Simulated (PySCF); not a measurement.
Gas-phase reaction: HCl + 2 SiH = SiHCl + SiH2

Energies from PySCF, thermal terms from the rigid-rotor harmonic-oscillator model, ideal gas at 1 bar. † marks an energy on the PBE0/def2-TZVP geometry and frequencies; other levels use their own. MP2 freezes the core. Open shells (unrestricted): SiH (multiplicity 2); the rest are closed-shell singlets. Spin-orbit splitting is ignored; it lowers the true energy and changes the entropy of SiH. SiHCl: computed as isolated molecules; such fragments, hydroxides, amides, oligomers or adducts are transient or little studied in the gas. MP2 isn't extrapolated to the basis-set limit.

M06-2X/def2-TZVP† gives ΔH°(298 K) = -333 kJ.

**Question.** What do MP2/def2-TZVPP†, ωB97M-V/def2-TZVP†, PBE0/def2-TZVP give?

**Answer.** MP2/def2-TZVPP†: -322 kJ; ωB97M-V/def2-TZVP†: -340 kJ; PBE0/def2-TZVP: -312 kJ. For scale, ΔH°(298 K) is -333 kJ at this level, -340 kJ at ωB97M-V/def2-TZVP†, and runs from -426 to -230 kJ over the 20 levels computed.
